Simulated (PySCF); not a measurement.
Gas-phase reaction: trisilylamine ⇌ N + 3 SiH3

Method: PySCF energies plus ideal-gas RRHO corrections (1 bar). † marks an energy on the PBE0/def2-TZVP geometry and frequencies; other levels use their own. MP2 freezes the core. Open shells (unrestricted): N (multiplicity 4), SiH3 (multiplicity 2); the rest are closed-shell singlets. MP2 isn't extrapolated to the basis-set limit; its ΔH°(298 K) is 1056.5 kJ in def2-SVP and 1143.3 kJ in def2-TZVPP. The harmonic model lacks anharmonicity and excited electronic states, which grow with temperature; levels with a mode under 35 cm⁻¹ are left out. Internal rotation in trisilylamine is treated as a harmonic vibration of one conformer, which makes the entropy rough.

```json
[
 {"level": "HF/def2-TZVP†", "ΔE electronic, kJ": "785", "ΔH°(298 K), kJ": "749", "ΔS°(298 K), J/K": "438", "ΔG°(1400 K), kJ": "146"},
 {"level": "MP2/def2-TZVPP†", "ΔE electronic, kJ": "1179", "ΔH°(298 K), kJ": "1143", "ΔS°(298 K), J/K": "438", "ΔG°(1400 K), kJ": "540"},
 {"level": "PBE/def2-SVP", "ΔE electronic, kJ": "1131", "ΔH°(298 K), kJ": "1097", "ΔS°(298 K), J/K": "429", "ΔG°(1400 K), kJ": "508"},
 {"level": "PBE0/def2-SVP†", "ΔE electronic, kJ": "1111", "ΔH°(298 K), kJ": "1076", "ΔS°(298 K), J/K": "438", "ΔG°(1400 K), kJ": "473"},
 {"level": "PBE0/def2-TZVP", "ΔE electronic, kJ": "1132", "ΔH°(298 K), kJ": "1096", "ΔS°(298 K), J/K": "438", "ΔG°(1400 K), kJ": "493"},
 {"level": "ωB97X-V/def2-TZVP†", "ΔE electronic, kJ": "1193", "ΔH°(298 K), kJ": "1157", "ΔS°(298 K), J/K": "438", "ΔG°(1400 K), kJ": "554"}
]
```
ΔH° is lowest at HF/def2-TZVP† and highest at ωB97X-V/def2-TZVP†. No reference value is set beside these.
